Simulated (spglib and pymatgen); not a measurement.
Ag₂HgI₄: tetragonal, a = 6.4259 Å, b = 6.4259 Å, c = 12.9195 Å, α = 90.00°, β = 90.00°, γ = 90.00°.

Q: Compute d for (-1 2 -1) and (210) and their interplanar angle.

A: d(-1 2 -1) = 2.805 Å, d(210) = 2.874 Å, angle between normals 90.0°; both lie in the zone [1 -2 -5].

Q: Compute d for (3 3 -2) and (2 1 -1) and their interplanar angle.

A: d(3 3 -2) = 1.475 Å, d(2 1 -1) = 2.805 Å, angle between normals 18.0°; both lie in the zone [-1 -1 -3].

Q: Compute d for (-2 0 3) and (1 1 -2) and their interplanar angle.

A: d(-2 0 3) = 2.575 Å, d(1 1 -2) = 3.716 Å, angle between normals 143.9°; both lie in the zone [-3 -1 -2].

Coordinates from mp-23485 of the Materials Project (computed, not measured). Analysis: spglib and pymatgen, 0.01 Å.
